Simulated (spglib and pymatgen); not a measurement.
Space group Pmmn, origin choice 1 (No. 59); a = 6.418 Å, b = 6.706 Å, c = 3.172 Å, α = β = γ = 90.00°

```csv
atom,site,symmetry,x,y,z
Li,2a,mm2,0.0000,0.0000,0.4829
Mn,2b,mm2,0.5000,0.0000,0.0035
F,4f,.m.,0.2882,0.5000,0.0010
F,4e,m..,0.0000,0.3077,0.4957
```

Problem. List all atoms of the conventional cell.

Solution. 12 atoms, in fractional coordinates:

| atom | x | y | z |
|---|---|---|---|
| Li | 0.0000 | 0.0000 | 0.4829 |
| Li | 0.5000 | 0.5000 | 0.5171 |
| Mn | 0.0000 | 0.5000 | 0.9965 |
| Mn | 0.5000 | 0.0000 | 0.0035 |
| F | 0.2118 | 0.0000 | 0.9990 |
| F | 0.2882 | 0.5000 | 0.0010 |
| F | 0.7118 | 0.5000 | 0.0010 |
| F | 0.7882 | 0.0000 | 0.9990 |
| F | 0.0000 | 0.3077 | 0.4957 |
| F | 0.0000 | 0.6923 | 0.4957 |
| F | 0.5000 | 0.1923 | 0.5043 |
| F | 0.5000 | 0.8077 | 0.5043 |

The structure is the DFT-relaxed one (GGA, GGA+U or r2SCAN) of Materials Project entry mp-1176654. Worked out with spglib and pymatgen to 0.01 Å.
